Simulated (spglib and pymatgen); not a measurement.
# K2BiF5: one structure

```cif
data_Bi4F20K8
_chemical_formula_sum 'K8 Bi4 F20'
_space_group_name_H-M_alt 'Pnma'
_space_group_IT_number 62
_space_group_name_Hall '-P 2ac 2n'
_cell_length_a 11.21073
_cell_length_b 7.46978
_cell_length_c 6.59062
_cell_angle_alpha 90.000
_cell_angle_beta 90.000
_cell_angle_gamma 90.000
loop_
_space_group_symop_operation_xyz
  'x, y, z'
  '-x, -y, -z'
  '-x+1/2, -y, z+1/2'
  'x+1/2, y, -z+1/2'
  'x+1/2, -y+1/2, -z+1/2'
  '-x+1/2, y+1/2, z+1/2'
  '-x, y+1/2, -z'
  'x, -y+1/2, z'
loop_
_atom_site_label
_atom_site_type_symbol
_atom_site_symmetry_multiplicity
_atom_site_Wyckoff_symbol
_atom_site_fract_x
_atom_site_fract_y
_atom_site_fract_z
_atom_site_occupancy
K1 K 8 d 0.16911 0.00134 0.50465 1
Bi1 Bi 4 c 0.04304 0.25000 0.06483 1
F1 F 4 c 0.21897 0.25000 0.22374 1
F2 F 8 d 0.09514 0.54462 0.11280 1
F3 F 4 c 0.17079 0.25000 0.80895 1
F4 F 4 c 0.49258 0.25000 0.09887 1
```

Task: Compute the powder pattern for Cu Kα radiation (λ = 1.54184 Å).

Result: Simulated powder pattern, Cu Kα, λ = 1.54184 Å (kinematic, ideal powder, no thermal factors, no anomalous dispersion; the 30 strongest lines at most, above 1 %, up to 2θ = 90°):

| 2θ (°) | d (Å) | I/Imax (%) | hkl |
|---|---|---|---|
| 15.60 | 5.682 | 100 | (101) |
| 15.81 | 5.605 | 38 | (200) |
| 17.95 | 4.942 | 24 | (011) |
| 19.63 | 4.522 | 16 | (111) |
| 19.80 | 4.483 | 36 | (210) |
| 23.82 | 3.735 | 18 | (020) |
| 24.01 | 3.707 | 16 | (211) |
| 27.06 | 3.295 | 25 | (002) |
| 27.44 | 3.251 | 38 | (301) |
| 28.60 | 3.121 | 73 | (121) |
| 28.72 | 3.108 | 40 | (220) |
| 29.98 | 2.981 | 30 | (311) |
| 30.71 | 2.912 | 21 | (112) |
| 31.49 | 2.841 | 10 | (202) |
| 34.17 | 2.624 | 12 | (410) |
| 36.35 | 2.472 | 12 | (302) |
| 39.61 | 2.276 | 10 | (230) |
| 39.87 | 2.261 | 32 | (222) |
| 40.23 | 2.242 | 14 | (420) |
| 42.91 | 2.108 | 13 | (013) |
| 44.12 | 2.053 | 14 | (412) |
| 44.37 | 2.042 | 22 | (511) |
| 45.91 | 1.977 | 14 | (331) |
| 46.01 | 1.973 | 21 | (213) |
| 46.42 | 1.956 | 12 | (132) |
| 48.76 | 1.867 | 15 | (040) |
| 50.34 | 1.813 | 11 | (610) |
| 57.01 | 1.615 | 11 | (531) |
| 57.90 | 1.593 | 11 | (114) |
| 58.39 | 1.580 | 12 | (233) |

Coordinates from mp-561290 of the Materials Project (computed, not measured). Worked out with spglib and pymatgen to 0.01 Å.
